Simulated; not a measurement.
C2H4GeO, SMILES `[CH3][Ge][CH]=O` (lower singlet; C–Ge–C–O torsion 91°) (charge 0, multiplicity 1). This singlet lies 0.83 eV below the relaxed triplet at the level frozen-core CCSD(T)/cc-pVDZ // B3LYP-D3(BJ)/def2-TZVP.

Calculation: the program with frozen-core CCSD(T)/cc-pVDZ // B3LYP-D3(BJ)/def2-TZVP.

Input for the program:
```yaml
crystal:
  periodic: [false, false, false]
  atoms:
    - { symbol: C, position_ang: [-1.278186, -0.090023, 0.028711] }
    - { symbol: Ge, position_ang: [0.18408, 0.184509, 1.391283] }
    - { symbol: C, position_ang: [1.629087, 0.270255, -0.01494] }
    - { symbol: O, position_ang: [1.924078, -0.914263, -0.044588] }
    - { symbol: H, position_ang: [-1.411727, 0.80353, -0.586979] }
    - { symbol: H, position_ang: [-2.22017, -0.3307, 0.520037] }
    - { symbol: H, position_ang: [-0.999295, -0.914744, -0.631266] }
    - { symbol: H, position_ang: [2.172134, 0.991436, -0.662258] }
basis:
  gaussian: { orbitals: cc-pVDZ }
correlation:
  method: ccsd_t
```

Output:

```
Functional definition: HF
891 factors; integrals over basis functions are off by at most 8.4e-4 eV
mean field evaluation 1: about -60629.3653 eV, gradient 3.6e1 eV
mean field evaluation 2: about -60629.4537 eV, gradient 3.6e1 eV
mean field evaluation 4: about -60632.5876 eV, gradient 4.4e0 eV
mean field evaluation 8: about -60632.6719 eV, gradient 4.3e-1 eV
mean field evaluation 16: about -60632.4845 eV, gradient 4.4e0 eV
mean field evaluation 32: about -60624.3442 eV, gradient 9.6e0 eV
mean field -60632.67440082 eV, -2228.2096859273 hartree, gradient 9.3e-6 eV, S^2 0.000000; 1 other end points of the search recorded, 0 dependent functions left out
12 core orbitals not correlated
reference -60632.67440082 eV, -2228.2096859273 hartree; 16, 16 occupied and 61, 61 virtual orbitals, 891 factors
second order -15.04283331 eV of doubles, -0.00000000 eV of singles
cycle   1  -15.41809333 eV  change   -3.8e-1 eV  update   1.3e-1
cycle   2  -15.93196906 eV  change   -5.1e-1 eV  update   4.5e-2
cycle   3  -16.10894599 eV  change   -1.8e-1 eV  update   3.1e-2
cycle   4  -16.11037571 eV  change   -1.4e-3 eV  update   1.1e-2
cycle   5  -16.10539751 eV  change    5.0e-3 eV  update   7.1e-3
cycle   6  -16.10827338 eV  change   -2.9e-3 eV  update   3.5e-3
cycle   7  -16.10731166 eV  change    9.6e-4 eV  update   1.7e-3
cycle   8  -16.10746430 eV  change   -1.5e-4 eV  update   5.7e-4
cycle   9  -16.10777398 eV  change   -3.1e-4 eV  update   2.1e-4
cycle  10  -16.10773182 eV  change    4.2e-5 eV  update   7.7e-5
cycle  11  -16.10774635 eV  change   -1.5e-5 eV  update   3.9e-5
cycle  12  -16.10777188 eV  change   -2.6e-5 eV  update   1.8e-5
perturbative correction -0.58122810 eV, -0.0213597385 hartree
Total energy: -60649.36340079 eV, -2228.8229953640 hartree
```
